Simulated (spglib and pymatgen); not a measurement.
Space group P6₃/mmc (No. 194); a = b = 4.298 Å, c = 21.168 Å, α = β = 90.00°, γ = 120.00°

| atom | site | symmetry | x | y | z |
|---|---|---|---|---|---|
| Pr | 2a | -3m. | 0.0000 | 0.0000 | 0.0000 |
| Cd | 2d | -6m2 | 0.6667 | 0.3333 | 0.2500 |
| Cd | 4f | 3m. | 0.3333 | 0.6667 | 0.1274 |
| P | 2c | -6m2 | 0.3333 | 0.6667 | 0.2500 |
| P | 4f | 3m. | 0.6667 | 0.3333 | 0.0787 |

### Question
How many optical modes are there at Γ, of which symmetry, and which show in IR and Raman spectra?

### Answer
Point group 6/mmm, 14 atoms in the primitive cell, 42 modes. Γ = 2A1g + 4B1g + 2E1g + 4E2g + 5A2u + 3B2u + 5E1u + 3E2u. Acoustic: A2u + E1u. IR active: 4A2u + 4E1u. Raman active: 2A1g + 2E1g + 4E2g. Silent: 4B1g + 3B2u + 3E2u. (Labels as in phonopy's character tables, standard setting.)

### Question
State what symmetry allows for the dielectric, piezoelectric and elastic tensors.

### Answer
| Quantity | Value |
|---|---|
| Point group | 6/mmm |
| Centre of inversion | yes |
| Chiral (Sohncke) group | no |
| Spontaneous polarisation | forbidden |
| Dielectric tensor | 2 independent; non-zero ε11, ε22, ε33 |
| Piezoelectric tensor | all zero |
| Elastic tensor | 5 independent; non-zero C11, C12, C13, C22, C23, C33, C44, C55, C66 |

(Cartesian frame: a along x, b in the xy plane; Voigt indices.)

Structure: Materials Project mp-10334, relaxed with DFT. By spglib and pymatgen, symprec 0.01 Å.
